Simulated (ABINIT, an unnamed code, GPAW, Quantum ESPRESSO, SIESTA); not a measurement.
Code comparison for Mg6ZnCu (P1, 8 atoms in the cell)

Self-consistent single point, at a second geometry (lattice scaled by 0.98). First geometry:

```
Mg6ZnCu
1.0
    4.83797     0.00000     0.00000
    0.00000     3.12852     5.17206
    0.00000    -3.12852     5.17206
Mg Zn Cu
6 1 1
Direct
  0.49215   0.83745   0.31998
  0.50830   0.34585   0.81726
  0.00807   0.63960   0.19294
  0.00292   0.16323   0.65408
  0.01422   0.66875   0.66639
  0.00578   0.17090   0.16128
  0.48968   0.83504   0.84141
  0.47888   0.33920   0.34668
```

Shared settings, as the unnamed code writes them: kpoints.mp_grid.grid = 3 3 3; scf.occupations.method = gaussian; scf.occupations.width = 0.0037 Ry. Potentials and cutoffs stand in the table.

| code | model | ΔF from the first geometry (meV/atom) | pressure (GPa) | largest force (eV/Å) | cutoff |
|---|---|---|---|---|---|
| ABINIT | PBEsol, PAW (JTH v2.0 PBE PAW, files made for PBE) | 7.6 | 2.51 | 0.735 | 30 Ha |
| SIESTA | GGA PBEsol, numerical atomic orbitals DZP, PseudoDojo PBEsol standard norm-conserving potentials (rewritten from UPF to PSML) | 13.1 | 4.27 | 1.099 | grid 350 Ry |
| unnamed code | PBEsol, PAW files made with PBE | 7.2 | 2.55 | 0.732 | default |
| GPAW | PBEsol, GPAW PAW datasets PBEsol (made by gpaw-setup) | 7.9 | 2.62 | 0.742 | 800 eV |
| Quantum ESPRESSO | PBEsol, SSSP 1.1.2 efficiency (PBE) pseudopotentials | 7.2 | 2.41 | 0.743 | 50 Ry |

Size of the force on each atom (eV/Å): Sizes of forces hide their directions.

| code | Mg1 | Mg2 | Mg3 | Mg4 | Mg5 | Mg6 | Zn7 | Cu8 |
|---|---|---|---|---|---|---|---|---|
| ABINIT | 0.580 | 0.233 | 0.735 | 0.280 | 0.440 | 0.199 | 0.287 | 0.364 |
| SIESTA | 0.830 | 0.349 | 1.099 | 0.525 | 0.602 | 0.311 | 0.425 | 0.624 |
| unnamed code | 0.578 | 0.233 | 0.732 | 0.276 | 0.438 | 0.198 | 0.286 | 0.364 |
| GPAW | 0.582 | 0.236 | 0.742 | 0.286 | 0.441 | 0.197 | 0.288 | 0.372 |
| Quantum ESPRESSO | 0.584 | 0.235 | 0.743 | 0.282 | 0.445 | 0.200 | 0.286 | 0.367 |

On the unnamed code's run: spin polarisation is off.

The spread over the programs that give each value: ΔF from the first geometry within 5.9 meV/atom; pressure within 1.86 GPa; largest force within 0.367 eV/Å.

SIESTA uses small atom-centred bases, whose incompleteness enters pressures, forces and empty levels differently from a plane-wave cutoff. The unnamed code's pressure is given at a fixed set of plane waves, as the other plane-wave codes print theirs. In the pressure, SIESTA (by 1.73) lies more than 1 GPa from the median of the plane-wave programs. In the force vectors, SIESTA (by 0.364) lies more than 0.08 eV/Å from the median of the plane-wave programs.

The shared mesh is coarse (it stands for a supercell whose shortest vector is 14 Å), so the values are not converged in it.

The starting cell comes from a database of computed structures (which also holds hypothetical and non-ambient phases and stackings), without a prior relaxation at this level. Its atoms were displaced at random from the sites of space group no. 38. For this run, on top of that: lattice scaled by 0.98.

Left out of this page: CP2K (unsound by tests on forces, stress, charge or solver warnings).

Keys are those of the unnamed code.
